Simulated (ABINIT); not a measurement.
An input for ABINIT 10.8.3 (AlN (P6_3mc)):

```
acell 3*1.0 Angstrom
rprim 
  3.113000000011 -0.000000000003 0.000000000000
  -1.556500000003 2.695937081992 0.000000000000
  0.000000000000 0.000000000000 4.981000000000
ntypat 2
znucl 13 7
natom 4
typat 1 1 2 2
xred 
  0.333333333333 0.666666666667 0.000000000000
  0.666666666667 0.333333333333 0.500000000000
  0.333333333333 0.666666666667 0.380000000000
  0.666666666667 0.333333333333 0.880000000000
pp_dirpath "pseudos"
pseudos "Al.upf, N.upf"
ecut 36
ngkpt 6 6 4
nshiftk 1
shiftk 0 0 0
kptopt 1
chksymbreak 0
istwfk *1
occopt 1
irdwfk 1
optdriver 3
nband 360
ecuteps 11.04
inclvkb 2
awtr 1
symchi 1
indata_prefix "in"
outdata_prefix "out"
tmpdata_prefix "tmp"
```

The database entry behind the starting cell differs from later determinations by our own check (inner coordinate u about 0.002 short), so it need not match the best structure at ambient conditions.

```sh
OMP_NUM_THREADS=1 mpirun -n 4 abinit run.abi > log
```

Question: How long will it take on 4 MPI ranks of Arm Neoverse V1, shared host, and how much memory?

It took 17 min; on shared hardware allow 8.4 min to 34 min. Peak host memory was 3.8 GiB.

[Paths, hosts, dates, memory and timing lines, banners, echoed tables and standing remarks are left out of the program output.]

[Logs are printed without paths, hosts, clocks, repeated set-up lines and the standing remarks that a program may print on its own settings, such as how far it seeks lower states.]

[Runs of the session that timed out or met a known fault of the program may be left out.]

[Hosts, paths, dates, database ids (printed as entryN), source tags and the programs' standing remarks are cut or masked in the printed files.]

[G0W0 gaps are taken among the corrected bands and points alone; a level outside them can change the order at an edge.]

[Where the unnamed code stands beside ABINIT at settings called matched, ABINIT's density can come from a denser mesh and the files from another edition; pairs whose starting gaps differed by over 0.03 eV were left out, so agreement reads better than it is.]
